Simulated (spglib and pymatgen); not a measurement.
# RbHO: one structure

```
CELL_PARAMETERS angstrom
      2.05890    -5.39405     0.00000
      2.05890     5.39405     0.00000
      0.00000     0.00000     4.20269
ATOMIC_POSITIONS crystal
  Rb 0.63821 0.36179 0.26106
  Rb 0.36179 0.63821 0.76106
  H  0.96775 0.03225 0.39679
  H  0.03225 0.96775 0.89679
  O  0.90179 0.09821 0.23754
  O  0.09821 0.90179 0.73754
```

Question: Give the reciprocal lattice vectors (with 2π) and the volume of the Brillouin zone.

Answer: rows in 1/Å:
```
 1.5259  -0.5824   0.0000
 1.5259   0.5824   0.0000
 0.0000   0.0000   1.4950
```

Zone volume 2.657 Å⁻³.

Question: How many irreducible k-points remain of a Γ-centred 10×10×8 mesh, with time reversal?

Answer: 155 of 800.

The structure is the DFT-relaxed one (GGA, GGA+U or r2SCAN) of Materials Project entry mp-626620. Analysis: spglib and pymatgen, 0.01 Å.
